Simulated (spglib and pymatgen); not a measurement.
## MnAu: a form to analyse

A powder of MnAu is tetragonal.

Simulated powder pattern, Co Kα, λ = 1.79026 Å (kinematic, ideal powder, no thermal factors, no anomalous dispersion; the 18 strongest lines at most, above 1 %, up to 2θ = 90°):

```csv
2θ (°),I/Imax (%)
31.38,21
32.61,38
45.88,100
46.78,47
57.42,17
65.49,8.9
68.31,16
75.09,8.4
77.10,7.9
77.76,7.8
84.28,19
86.23,35
```

What lattice and cell parameters give these lines?

Centring P, a = b = 3.189 Å, c = 3.310 Å, α = β = γ = 90.00°. Lines: 31.38° (001), 32.61° (100), 45.88° (101), 46.78° (110), 57.42° (111), 65.49° (002), 68.31° (200), 75.09° (102), 77.10° (201), 77.76° (210), 84.28° (112), 86.23° (211). The structure behind the pattern has space group P4/mmm (No. 123); the lines alone need not fix it.

The structure is the DFT-relaxed one (GGA, GGA+U or r2SCAN) of Materials Project entry mp-12675. Worked out with spglib and pymatgen to 0.01 Å.
